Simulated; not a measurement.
DFT, PBE, plane waves, the program's default PAW files: Al(111) slab of 4 layers, 1x1, O adatom, atoms displaced (Al4O), unrelaxed, 5 atoms. Basis and mesh were picked for this test and aren't claimed converged.

- cell = 2.86, 2.86, 28.61 Å; 90, 90, 60°
- distance to the nearest atom = 2.06 to 2.86 Å
- task = single point
- k mesh = 10×10×1
- hamiltonian.xc = pbe
- kind of files = paw
- scf.occupations.method = gaussian
- scf.occupations.width = 0.05 eV
- scf.initial_density.chi_scale = 0.1
- output.forces = true
- binding of workers (--pin) = off
- k-point pools (--kpoint-pools) = 1
- memory maximum (--max-ram) = 8GiB
- accuracy = medium (default)
- basis.precision = auto (default)
- basis.xc_grid = 2 (default)
- scf.eigensolver.kind = auto (default)
- scf.convergence.dr2_threshold = 1e-07 (default)
- scf.lower_state_search = light (default)
- k-points after symmetry = 52
- bands at the start = 14
- electrons = 18
- plane waves at Γ = 3971
- cutoff (eV) = 420
- FFT grid = 20×20×192
- symmetry operations = 1

One run each.

All on 4 threads. Base settings, kept where nothing else is said: scf.mixing.algorithm = auto (default), scf.mixing.preconditioner = auto (default), scf.algorithm = auto (default) (scf.mixing.beta, scf.mixing.ndim, scf.mixing.q_tf not set). The settings tried:…
- scf.mixing.preconditioner = ldos
- scf.mixing.algorithm = broyden, scf.mixing.preconditioner = none
- the base settings
- scf.mixing.algorithm = broyden, scf.mixing.preconditioner = kerker, scf.mixing.q_tf = 0.5 1/Å
- scf.mixing.ndim = 16
- scf.mixing.algorithm = msr1
- scf.mixing.algorithm = broyden
- scf.mixing.algorithm = anderson, scf.mixing.ndim = 1
- scf.mixing.preconditioner = none
- scf.mixing.algorithm = broyden, scf.mixing.beta = 0.3
- scf.mixing.algorithm = broyden, scf.mixing.beta = 0.7
- scf.mixing.algorithm = anderson, scf.mixing.ndim = 16
- scf.mixing.preconditioner = local_kerker
- scf.mixing.algorithm = broyden, scf.mixing.preconditioner = kerker
- scf.mixing.algorithm = broyden, scf.mixing.preconditioner = kerker, scf.mixing.q_tf = 1.5 1/Å
- scf.mixing.algorithm = broyden, scf.mixing.beta = 0.1
- scf.mixing.ndim = 4
- scf.mixing.algorithm = anderson
- scf.algorithm = direct_min
- scf.mixing.algorithm = anderson, scf.mixing.ndim = 4
- scf.mixing.algorithm = broyden, scf.mixing.beta = 1
- scf.mixing.preconditioner = kerker
- scf.mixing.preconditioner = kerker_dos

Question: Name the extremes by SCF iterations: fewest, most, and any that don't converge.

Answer: Fewest SCF iterations: scf.algorithm = direct_min (16). Most among those that reach the base run's result: scf.mixing.preconditioner = kerker (57); scf.mixing.algorithm = broyden, scf.mixing.preconditioner = kerker (53); scf.mixing.preconditioner = kerker_dos (53); scf.mixing.algorithm = anderson, scf.mixing.ndim = 1 (51). All converged. In the base run the program took: scf.mixing.algorithm MSR1, scf.mixing.preconditioner LDOS, scf.eigensolver.kind band_cg, --slots 4.

| setting | SCF iterations | applications of H to a band | end |
|---|---|---|---|
| scf.algorithm = direct_min | 16 | 227897 | converged |
| scf.mixing.ndim = 4 | 25 | 213448 | converged |
| scf.mixing.algorithm = broyden, scf.mixing.beta = 0.3 | 30 | 110633 | converged |
| scf.mixing.algorithm = broyden, scf.mixing.preconditioner = kerker, scf.mixing.q_tf = 0.5 1/Å | 30 | 108755 | converged |
| scf.mixing.algorithm = anderson | 32 | 279289 | converged |
| scf.mixing.preconditioner = none | 34 | 179741 | converged |
| scf.mixing.algorithm = anderson, scf.mixing.ndim = 4 | 34 | 400892 | converged |
| the base settings | 35 | 253551 | converged |
| scf.mixing.algorithm = msr1 | 35 | 253551 | converged |
| scf.mixing.preconditioner = ldos | 35 | 253551 | converged |
| scf.mixing.algorithm = broyden, scf.mixing.beta = 0.7 | 36 | 181156 | converged |
| scf.mixing.algorithm = anderson, scf.mixing.ndim = 16 | 40 | 352888 | converged |
| scf.mixing.algorithm = broyden, scf.mixing.preconditioner = kerker, scf.mixing.q_tf = 1.5 1/Å | 43 | 103350 | converged |
| scf.mixing.algorithm = broyden | 47 | 322414 | converged |
| scf.mixing.preconditioner = local_kerker | 47 | 422489 | converged |
| scf.mixing.algorithm = broyden, scf.mixing.beta = 0.1 | 47 | 110712 | converged |
| scf.mixing.algorithm = broyden, scf.mixing.beta = 1 | 47 | 322414 | converged |
| scf.mixing.ndim = 16 | 48 | 254804 | converged |
| scf.mixing.algorithm = broyden, scf.mixing.preconditioner = none | 50 | 265382 | converged |
| scf.mixing.algorithm = anderson, scf.mixing.ndim = 1 | 51 | 2722658 | converged |
| scf.mixing.preconditioner = kerker_dos | 53 | 116660 | converged |
| scf.mixing.algorithm = broyden, scf.mixing.preconditioner = kerker | 53 | 110258 | converged |
| scf.mixing.preconditioner = kerker | 57 | 120099 | converged |

An iteration's cost differs between solvers, so these counts don't give the time.

Keys are those of the program.
